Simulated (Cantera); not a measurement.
Source: NASA polynomial tables (part measured, part estimated), evaluated in Cantera. Values are per mole of reaction as written; species without (g) are pure solids or liquids, kept so even where they would boil at 1 bar.

### Question
Between 725 and 925 K, where is each reaction favourable under standard conditions?
- 3 LiF + N(g) ⇌ Li₃N + 3 F(g)

### Answer
- 3 LiF + N(g) ⇌ Li₃N + 3 F(g): ΔG° is 1251 kJ at 725 K and 1196 kJ at 925 K; it stays positive (K < 1). ΔH° is 1450 kJ and ΔS° 275 J/K at 925 K.
